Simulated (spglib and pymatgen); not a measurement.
HoCd3 in Cmcm

```cif
data_Cd12Ho4
_chemical_formula_sum 'Ho4 Cd12'
_space_group_name_H-M_alt 'Cmcm'
_space_group_IT_number 63
_space_group_name_Hall '-C 2c 2'
_cell_length_a 7.07176
_cell_length_b 10.78821
_cell_length_c 4.82973
_cell_angle_alpha 90.000
_cell_angle_beta 90.000
_cell_angle_gamma 90.000
loop_
_atom_site_label
_atom_site_type_symbol
_atom_site_symmetry_multiplicity
_atom_site_Wyckoff_symbol
_atom_site_fract_x
_atom_site_fract_y
_atom_site_fract_z
_atom_site_occupancy
Ho1 Ho 4 c 0.00000 0.63625 0.25000 1
Cd1 Cd 4 c 0.00000 0.17373 0.25000 1
Cd2 Cd 8 g 0.28313 0.40591 0.25000 1
```

Question: Decompose the zone-centre vibrations into irreducible representations and say which are IR or Raman active.

Answer: Point group mmm, 8 atoms in the primitive cell, 24 modes. Γ = 4Ag + 4B1g + B2g + 3B3g + Au + 3B1u + 4B2u + 4B3u. Acoustic: B1u + B2u + B3u. IR active: 2B1u + 3B2u + 3B3u. Raman active: 4Ag + 4B1g + B2g + 3B3g. Silent: Au. (Labels as in phonopy's character tables, standard setting.)

The structure is the DFT-relaxed one (GGA, GGA+U or r2SCAN) of Materials Project entry mp-11302. Analysis: spglib and pymatgen, 0.01 Å.
